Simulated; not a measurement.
diethyl selenide (C₄H₁₀Se), singlet, geometry from GFN2-xTB. Base run: HF/6-31G.

Geometry (Å):
```xyz
15

C      2.6289     0.2400    -0.5148
C      1.1640     0.5781    -0.7073
Se     0.0288    -0.4585     0.5402
C     -1.6466     0.5555     0.2904
C     -2.2719     0.3608    -1.0763
H      2.9441     0.4706     0.5011
H      2.8036    -0.8193    -0.6954
H      3.2382     0.8164    -1.2090
H      0.9693     1.6322    -0.5003
H      0.8392     0.3408    -1.7218
H     -1.4099     1.6046     0.4792
H     -2.3094     0.1960     1.0791
H     -2.4685    -0.6934    -1.2592
H     -1.6179     0.7325    -1.8622
H     -3.2142     0.9037    -1.1316
```
Charge 0, spin multiplicity 1.
All else is at the program's defaults.
Base energy -2556.70938 Eh.

The base run was repeated with changes; each row names its change, and settings that it needs were set with it.

```tsv
change	ΔE vs base (mEh)
base	0.000
point_charge = charge:1.0 position_ang:0.6127, 3.4794, -6.0579	2.231
nuclear_model = gaussian	11.274
forces = on	0.000
fitting.mean_field = def2-universal-JKFIT	[?]
point_charge = charge:-1.0 position_ang:-3.9141, -2.2945, -4.7377	-2.306
accuracy = high	-0.028
lower_state_search = light	0.000
point_charge = charge:0.5 position_ang:3.3057, 0.7431, -5.9235	1.011
fitting.mean_field = cc-pVTZ-JKFIT	[?]
lower_state_search = off	0.000
```

Complete the blanks.


- fitting.mean_field = def2-universal-JKFIT, ΔE vs base (mEh): 0.163
- fitting.mean_field = cc-pVTZ-JKFIT, ΔE vs base (mEh): 0.084
